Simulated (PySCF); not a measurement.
Gas-phase reaction: 4 SnH2 + 2 SnCl3 → SnH3Cl + 5 SnHCl

Method: PySCF energies (xtb for GFN2) plus ideal-gas RRHO corrections (1 bar). † marks an energy on the PBE0/def2-TZVP geometry and frequencies; other levels use their own. CCSD(T) freezes the core. Open shells (unrestricted): SnCl3 (multiplicity 2); the rest are closed-shell singlets. GFN2 has no spin-polarisation term. Sn: scalar-relativistic def2 core potential, no spin-orbit coupling. SnH2, SnCl3, SnH3Cl, SnHCl: computed as isolated molecules; such fragments, hydroxides, amides, oligomers or adducts are transient or little studied in the gas. CCSD(T) isn't extrapolated to the basis-set limit. The harmonic model lacks anharmonicity and excited electronic states, which grow with temperature; levels with a mode under 35 cm⁻¹ are left out. Soft modes under 120 cm⁻¹ make the harmonic entropy rough for SnCl3.

```tsv
level	ΔE electronic, kJ	ΔH°(298 K), kJ	ΔS°(298 K), J/K	ΔG°(1400 K), kJ
BLYP/def2-TZVP†	-335	-326	25	-352
CCSD(T)/def2-SVP†	-299	-290	25	-315
GFN2-xTB	-295	-293	10	-305
HF/def2-TZVP†	-290	-281	25	-307
PBE/def2-TZVP†	-327	-318	25	-344
PBE0/def2-TZVP	-328	-318	25	-344
ωB97M-V/def2-TZVP†	-331	-322	25	-347
```
ΔH° is lowest at BLYP/def2-TZVP† and highest at HF/def2-TZVP†. No reference value is set beside these.
